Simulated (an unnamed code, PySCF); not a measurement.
Gas-phase reaction (SMILES): F[Si](F)(F)F + Cl (HCl) -> F[Si](F)(F)Cl [chloro(trifluoro)silane] + F (HF); hydrogen chloride cleaves one Si-F bond, a model of a ligand-exchange step.

Geometries: B3LYP-D3(BJ)/def2-TZVP minima from the unnamed code. Cores are frozen in the correlated levels unless marked. No spin-orbit coupling. No relativistic terms. CBS(X,Y): correlation extrapolated as X^-3; Hartree-Fock from the larger set. The bracket is a focal-point correction in the basis named. Thermal terms are rigid-rotor harmonic-oscillator values from B3LYP-D3(BJ) frequencies (unnamed code or PySCF) at 298.15 K and 1 atm. 1 Eh = 627.5095 kcal/mol.

```
species        E, RI-MP2/CBS(aug-cc-pV(T+d)Z,aug-cc-pV(Q+d)Z)+[CCSD(T)-MP2]/aug-cc-pV(T+d)Z (unnamed code) (Eh)  E, PBE/def2-TZVPD (unnamed code) (Eh)  H - E (Eh)
-------------  ------------------------------------------------------------------------------------------  -------------------------------  ----------
F[Si](F)(F)F                                                                                   -688.52919                       -688.81181     0.01842
Cl (HCl)                                                                                       -460.37874                       -460.62833     0.01000
F[Si](F)(F)Cl                                                                                 -1048.49307                      -1049.02784     0.01742
F (HF)                                                                                         -100.39388                       -100.39521     0.01259
```

Task: Work out ΔE and ΔH at 298.15 K at the first level, then ΔH at the second.

Result: 
1. ΔE = [(-1048.49307) + (-100.39388)] - [(-688.52919) + (-460.37874)] = 0.02098 Eh = 13.2 kcal/mol at RI-MP2/CBS(aug-cc-pV(T+d)Z,aug-cc-pV(Q+d)Z)+[CCSD(T)-MP2]/aug-cc-pV(T+d)Z.
2. The terms H - E add up to 0.00159 Eh, so ΔH = (0.02098 + (0.00159))×627.5095 = 14.2 kcal/mol.
3. At PBE/def2-TZVPD the same steps give ΔE = 10.7 and ΔH = 11.7 kcal/mol, a shift of -2.5 from the first level.
4. These values are not checked against measurement here, since the tables used lack a sound gas-phase enthalpy of formation for at least one species.
